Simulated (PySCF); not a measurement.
Gas-phase reaction: PH2 + H → PH3

Computed with PySCF and rigid-rotor harmonic-oscillator thermochemistry at 1 bar. † marks an energy on the PBE0/def2-TZVP geometry and frequencies; other levels use their own. MP2 and CCSD(T) freeze the core. 6-31G* has spherical d functions here. Open shells (unrestricted): PH2 (multiplicity 2), H (multiplicity 2); the rest are closed-shell singlets. B3LYP is the form with VWN-RPA correlation. PH2: computed as isolated molecules; such fragments, hydroxides, amides, oligomers or adducts are transient or little studied in the gas. MP2 isn't extrapolated to the basis-set limit; its ΔH°(298 K) is -314.2 kJ in def2-SVP and -331.7 kJ in def2-TZVPP. CCSD(T) isn't extrapolated to the basis-set limit; its ΔH°(298 K) is -323.6 kJ in def2-SVP and -338.5 kJ in def2-TZVPP. The harmonic model lacks anharmonicity and excited electronic states, which grow with temperature; levels with a mode under 35 cm⁻¹ are left out.

```tsv
level	ΔE electronic, kJ	ΔH°(298 K), kJ	ΔS°(298 K), J/K	ΔG°(1400 K), kJ
B3LYP/6-31G*	-357	-335	-117	-157
CCSD(T)/def2-TZVPP†	-360	-338	-117	-162
MP2/def2-SVP†	-336	-314	-117	-138
PBE/def2-SVP	-353	-332	-117	-156
PBE0/def2-SVP†	-350	-329	-117	-152
PBE0/def2-TZVP	-353	-331	-117	-155
LDA/def2-TZVP†	-402	-381	-117	-204
ωB97X-V/def2-TZVP†	-366	-345	-117	-168
```
ΔH° is lowest at LDA/def2-TZVP† and highest at MP2/def2-SVP†. No reference value is set beside these.
